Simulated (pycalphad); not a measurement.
## Effect of Al content in Zn-Al

All values are pycalphad results on the COST 507 light-alloy database (1999) (1 atm), not direct measurements. These are 1990s assessments: newer ones move some temperatures and phases. Phase fractions are per mole of atoms. Diffusion is slow at the low end, where real alloys seldom reach equilibrium.

Question: One of these alloys has its liquidus at 402 °C, its solidus at 381 °C, and holds HCP_ZN 0.95, FCC_A1 0.05 at 77 °C. Which?
A) Zn-1.397Al (wt.%)
B) Zn-5.944Al (wt.%)
C) Zn-1.043Al (wt.%)
D) Zn-2.117Al (wt.%)
E) Zn-2.851Al (wt.%)

Answer: D, Zn-2.117Al (wt.%). The others: Zn-1.043Al (wt.%), liquidus 410, solidus 389; Zn-1.397Al (wt.%), liquidus 408, solidus 381; Zn-2.851Al (wt.%), liquidus 396, solidus 381; Zn-5.944Al (wt.%), liquidus 390, solidus 381

FCC_A1 is fcc; HCP_ZN is hcp (Zn).
